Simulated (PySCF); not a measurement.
Gas-phase reaction: B + Cl2 + H → BHCl2

Computed with PySCF and rigid-rotor harmonic-oscillator thermochemistry at 1 bar. † marks an energy on the PBE0/def2-TZVP geometry and frequencies; other levels use their own. CCSD(T) freezes the core. Open shells (unrestricted): B (multiplicity 2), H (multiplicity 2); the rest are closed-shell singlets. Spin-orbit splitting is ignored; it lowers the true energy and changes the entropy of B. CCSD(T) isn't extrapolated to the basis-set limit.

```csv
level,"ΔH°(298 K), kJ"
CCSD(T)/def2-SVP†,?
M06-2X/def2-TZVP†,?
PBE0/def2-TZVP,-1052
r2SCAN/def2-TZVP†,?
LDA/def2-TZVP†,-1137
ωB97M-V/def2-TZVP†,-1051
```

Some entries are withheld; supply them.


- CCSD(T)/def2-SVP†, ΔH°(298 K), kJ: -1056
- M06-2X/def2-TZVP†, ΔH°(298 K), kJ: -1051
- r2SCAN/def2-TZVP†, ΔH°(298 K), kJ: -1064
